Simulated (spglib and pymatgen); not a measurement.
# Gd(AlCu)6: a form to analyse

```yaml
crystal:
  lattice:
    - [-2.49308, 4.28571, 4.35241]
    - [2.49308, -4.28571, 4.35241]
    - [2.49308, 4.28571, -4.35241]
  atoms:
    - { symbol: Gd, position: [0.00000, 0.00000, 0.00000] }
    - { symbol: Al, position: [0.34937, 0.34937, 0.00000] }
    - { symbol: Al, position: [0.65063, 0.65063, 0.00000] }
    - { symbol: Al, position: [0.65319, 0.00000, 0.65319] }
    - { symbol: Al, position: [0.34681, 0.00000, 0.34681] }
    - { symbol: Al, position: [0.79623, 0.29623, 0.50000] }
    - { symbol: Al, position: [0.20377, 0.70377, 0.50000] }
    - { symbol: Cu, position: [0.50000, 0.00000, 0.00000] }
    - { symbol: Cu, position: [0.00000, 0.50000, 0.00000] }
    - { symbol: Cu, position: [0.50000, 0.50000, 0.50000] }
    - { symbol: Cu, position: [0.00000, 0.00000, 0.50000] }
    - { symbol: Cu, position: [0.23084, 0.50000, 0.73084] }
    - { symbol: Cu, position: [0.76916, 0.50000, 0.26916] }
```

Q: Write the same structure as an XYZ file.

A: 
```xyz
13
Lattice="-2.4931 4.2857 4.3524 2.4931 -4.2857 4.3524 2.4931 4.2857 -4.3524" Properties=species:S:1:pos:R:3 pbc="T T T"
Gd     0.0000     0.0000     0.0000
Al     0.0000     0.0000     3.0412
Al     0.0000     0.0000     5.6636
Al     0.0000     5.5988     0.0000
Al     0.0000     2.9727     0.0000
Al     0.0000     4.2857     2.5786
Al     2.4931     0.0000     1.7738
Cu    -1.2465     2.1429     2.1762
Cu     1.2465    -2.1429     2.1762
Cu     1.2465     2.1429     2.1762
Cu     1.2465     2.1429    -2.1762
Cu     2.4931     1.9786     0.0000
Cu     0.0000     2.3071     4.3524
```

Structure: Materials Project mp-1225036, relaxed with DFT. By spglib and pymatgen, symprec 0.01 Å.
